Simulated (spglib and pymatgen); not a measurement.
**PdPt: a form to analyse**

Input:

```cif
data_PdPt
_chemical_formula_sum 'Pd1 Pt1'
_space_group_name_H-M_alt 'P 1'
_space_group_IT_number 1
_cell_length_a 4.83205
_cell_length_b 4.83205
_cell_length_c 4.83205
_cell_angle_alpha 33.273
_cell_angle_beta 33.273
_cell_angle_gamma 33.273
loop_
_space_group_symop_operation_xyz
  'x, y, z'
loop_
_atom_site_label
_atom_site_type_symbol
_atom_site_fract_x
_atom_site_fract_y
_atom_site_fract_z
_atom_site_occupancy
Pd1 Pd 0.00000 0.00000 0.00000 1
Pt1 Pt 0.50000 0.50000 0.50000 1
```

Task: Find the space group, the conventional cell and the occupied Wyckoff positions.

Result: Trigonal, point group -3m, Pearson symbol hR2; the primitive cell holds 2 atoms. Sites, in one of the equivalent choices of origin:

Space group R-3m, hexagonal axes (No. 166); a = b = 2.767 Å, c = 13.681 Å, α = β = 90.00°, γ = 120.00°

```json
[
 {"atom": "Pd", "site": "3a", "symmetry": "-3m", "x": "0.0000", "y": "0.0000", "z": "0.0000"},
 {"atom": "Pt", "site": "3b", "symmetry": "-3m", "x": "0.0000", "y": "0.0000", "z": "0.5000"}
]
```

Coordinates from mp-1219908 of the Materials Project (computed, not measured). Worked out with spglib and pymatgen to 0.01 Å.
